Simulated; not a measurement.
# Random rock-salt alloy of TiN and ZrN: a scan of the volume by script

The script changes the volume step by step and solves each geometry.

Main program and level: unnamed code; Kohn-Sham DFT, revPBE, PAW set soft_1, plane waves.

## Step 1: Set-up

The cell holds 64 atoms: 28 Zr, 32 N and 4 Ti. Its edges and angles: a = 9.070 Å, b = 9.070 Å, c = 9.070 Å, α = 90.0°, β = 90.0°, γ = 90.0°. Rock-salt TiN, 2 x 2 x 2 conventional cells, 28 of 32 Ti sites given to Zr at random (x = 0.875), lattice by Vegard's rule (a = 4.535 A); displaced by a Gaussian of 0.02 A.

## Step 2: Script and output

ASE makes the structure inside the script; the seeds are typed, so the same atoms come back each time. The 2×2×2 mesh is chosen so that along the periodic directions points times cell width come to 18.1 Å or more. A smearing of 0.025 eV is typed, narrow for a metal. The PAW files are read from a folder beside the script (unnamed code's set soft_1), and the density starts from superposed atoms. These files were made with PBE and serve the other functionals as an approximation. The atoms are relaxed first, so that the scan starts at or near a minimum at this cell. No cutoff is typed, so the potentials' recommended one is used (420 eV). The cell is scaled with the atoms at fixed fractional positions, and a Birch–Murnaghan curve is fitted.

File sweep.py:

```python
import time
import numpy as np
from ase.build import bulk
from ase.eos import EquationOfState
from ase.units import GPa
import dft as az

u = bulk('TiN', 'rocksalt', a=4.5351, cubic=True)
atoms = u.repeat([2, 2, 2])
rng = np.random.default_rng(130)
sites = rng.permutation([a.index for a in atoms if a.symbol == 'Ti'])
new = ['Zr'] * 28
for k, e in zip(sites, new): atoms[k].symbol = e
atoms.rattle(0.02, seed=130)
atoms.wrap()
print(f"{len(atoms)} atoms ({atoms.get_chemical_formula()}), volume {atoms.get_volume():.1f} A^3")

def setup(atoms):
    return (
        az.Crystal.from_ase(atoms)
        .calculation()
        .functional("revpbe")
        .pseudopotentials("paw", paw={"folder": "./paw"}, xc_functional="pbe")
        .kpoints(2, 2, 2)
        .occupations("gaussian", width=0.025)
    )

def gap_of(report):
    e = np.concatenate(report["eigenvalues_ev"]); f = np.concatenate(report["occupations"])
    f = f / f.max()  # a half-filled level counts on both sides, so the gap is then zero
    return e[f > 0.3].max(), e[f < 0.7].min()

def relaxed(atoms):
    steps = []
    calc = setup(atoms).relax(force_tolerance=0.03, max_steps=52).forces()
    keep = lambda event: steps.append(event["data"]) if event["event"] == "relax_step" and event["data"].get("accepted", True) else None
    try:
        az.Session.from_yaml(calc.to_yaml()).plan(threads=4).execute(on_event=keep)
    except az.NonConvergedError as error:
        print("relaxation stopped at the step limit:", str(error).split(". ")[0])
    final = atoms.copy()
    final.set_cell(steps[-1].get("cell_ang", atoms.cell))
    final.positions = steps[-1]["positions_ang"]
    print(f"{len(steps)} steps, energy change {steps[-1]['lagrangian_ev'] - steps[0]['lagrangian_ev']:+.3f} eV, largest force component {steps[-1]['allowed_force_max_ev_ang']:.3f} eV/A", flush=True)
    return final

start = time.time()
start_cell = relaxed(atoms)
start_cell.set_constraint()
print(f"relaxed first, in {time.time() - start:.0f} s")

rows = []
for x in [0.99, 1.02, 1.05, 1.08, 1.11, 1.14, 1.17]:
    a = start_cell.copy()
    a.set_cell(a.cell[:] * x ** (1 / 3), scale_atoms=True)
    try:
        r = setup(a).forces().stress().band_table().run(threads=4).report
    except az.DftError as error:
        print(x, 'failed:', str(error)[:110])
        continue
    print(x, f"F = {r['free_energy_ev']:.4f} eV after {r['n_iterations']} iterations", flush=True)
    homo, lumo = gap_of(r)
    rows.append((x, r['free_energy_ev'], np.sqrt(np.mean(np.square(r['forces_ev_ang']))), max(lumo - homo, 0), np.trace(r['stress_gpa']) / 3))
low = min(e for _, e, *_ in rows)
print("      V/V0  E - Emin (meV/atom)  rms force (eV/A)  gap (eV)  P (GPa)")
for x, e, f, gap, p in rows:
    print(f"{x:10.3f} {1000 * (e - low) / len(atoms):20.2f} {f:17.3f} {gap:9.3f} {p:8.2f}")
eos = EquationOfState([x * atoms.get_volume() for x, *_ in rows], [e for _, e, *_ in rows], "birchmurnaghan")
v0, e0, b0 = eos.fit()
print(f"fit with the ions carried along unrelaxed: V0 = {v0 / len(atoms):.3f} A^3/atom ({v0 / atoms.get_volume():.3f} of the start), B0 = {b0 / GPa:.1f} GPa")
```

Launch:

```sh
$ python sweep.py
```

Log:

```text
64 atoms (N32Ti4Zr28), volume 746.2 A^3
DeckWarning: basis.ecutwfc = 420 eV, auto-derived from the records' recommended cutoffs: set by Zr (normal level)
7 steps, energy change -0.856 eV, largest force component 0.022 eV/A
relaxed first, in 285 s
0.99 F = -139724.6612 eV after 10 iterations
1.02 F = -139725.4639 eV after 10 iterations
1.05 F = -139725.2344 eV after 10 iterations
1.08 F = -139724.1263 eV after 11 iterations
1.11 F = -139722.2628 eV after 11 iterations
1.14 F = -139719.7571 eV after 11 iterations
1.17 F = -139716.6986 eV after 11 iterations
      V/V0  E - Emin (meV/atom)  rms force (eV/A)  gap (eV)  P (GPa)
     0.990                12.54             0.010     0.044     9.80
     1.020                 0.00             0.014     0.043     1.86
     1.050                 3.59             0.030     0.041    -4.94
     1.080                20.90             0.045     0.040   -10.77
     1.110                50.02             0.058     0.039   -15.76
     1.140                89.17             0.070     0.038   -20.02
     1.170               136.96             0.080     0.037   -23.65
fit with the ions carried along unrelaxed: V0 = 11.983 A^3/atom (1.028 of the start), B0 = 242.1 GPa
```

Wall time 12 min (4 threads of Arm Neoverse V1, shared host); peak memory 5.8 GiB.

## Step 3: Outcome

```json
{"lowest point of the scan": "1.02 times the starting volume", "energy range": "137 meV/atom", "fitted volume": "11.983 Å³/atom", "fitted bulk modulus, ions unrelaxed": "242.1 GPa"}
```

The lowest of the points computed is at 1.02 times the starting volume; the scan spans 137 meV/atom. With the ions carried along unrelaxed the modulus tends to lie above the relaxed one. Bands overlap or touch in every run, so the cell is a metal at this level and any non-zero gap printed is a spacing between sampled levels. A metal needs a dense mesh, and this one wasn't tested.

[Logs are printed without paths, hosts, clocks, repeated set-up lines and the standing remarks that a program may print on its own settings, such as how far it seeks lower states.]

[Hosts, paths, dates, database ids (printed as entryN), source tags and the programs' standing remarks are cut or masked in the printed files.]

[Scripts of this kind were picked in part by their result: those with far moves, changed bonds, near-zero gaps or large misses at database cells are mostly left out.]
